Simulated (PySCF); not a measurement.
Gas-phase reaction: 3 C2H6 + 2 CO = 2 CH3CHO (ethanal) + C4H10 (n-butane)

Energies from PySCF (xtb for GFN2), thermal terms from the rigid-rotor harmonic-oscillator model, ideal gas at 1 bar. The comparison is the NASA 1993 polynomial table, which mixes measured and estimated data. S°(298 K) at PBE0/def2-TZVP differs from the NASA 1993 table for C4H10 (n-butane) (-9 J/mol/K); whether the harmonic model or the table's entry is off was not settled. † marks an energy on the PBE0/def2-TZVP geometry and frequencies; other levels use their own. 6-31G* has spherical d functions here. All species are closed-shell singlets. B3LYP is the form with VWN-RPA correlation. The harmonic model lacks anharmonicity and excited electronic states, which grow with temperature; levels with a mode under 35 cm⁻¹ are left out. Internal rotation in C2H6, CH3CHO (ethanal), C4H10 (n-butane) is treated as a harmonic vibration of one conformer, which makes the entropy rough.

ΔH° and ΔS° at 298 K: table 14 kJ, -245 J/K; B3LYP/6-31G* -10 kJ, -253 J/K; B3LYP/def2-TZVP† 13 kJ, -254 J/K; GFN2-xTB -322 kJ, -251 J/K; HF/6-31G* 101 kJ, -256 J/K.

Problem. With the heat capacities included, give log10 K at 600, 1000, 1400, 2000, 2500 K for each.

Solution. 
```json
[
 {"T (K)": "600", "table": "-14.1", "B3LYP/6-31G*": "-12.4", "B3LYP/def2-TZVP†": "-14.4", "GFN2-xTB": "14.9", "HF/6-31G*": "-22.2"},
 {"T (K)": "1000", "table": "-13.4", "B3LYP/6-31G*": "-12.6", "B3LYP/def2-TZVP†": "-13.8", "GFN2-xTB": "3.9", "HF/6-31G*": "-18.6"},
 {"T (K)": "1400", "table": "-13.0", "B3LYP/6-31G*": "-12.5", "B3LYP/def2-TZVP†": "-13.4", "GFN2-xTB": "-0.6", "HF/6-31G*": "-16.9"},
 {"T (K)": "2000", "table": "-12.6", "B3LYP/6-31G*": "-12.3", "B3LYP/def2-TZVP†": "-12.9", "GFN2-xTB": "-3.9", "HF/6-31G*": "-15.5"},
 {"T (K)": "2500", "table": "-12.4", "B3LYP/6-31G*": "-12.2", "B3LYP/def2-TZVP†": "-12.7", "GFN2-xTB": "-5.4", "HF/6-31G*": "-14.8"}
]
```
Ten kJ in ΔG° is worth 0.87 decades in K at 600 K and 0.21 at 2500 K. Holding ΔH° and ΔS° at their 298 K values would give -13.1 (table), -13.0 (B3LYP/6-31G*), -13.5 (B3LYP/def2-TZVP†) at 2500 K.
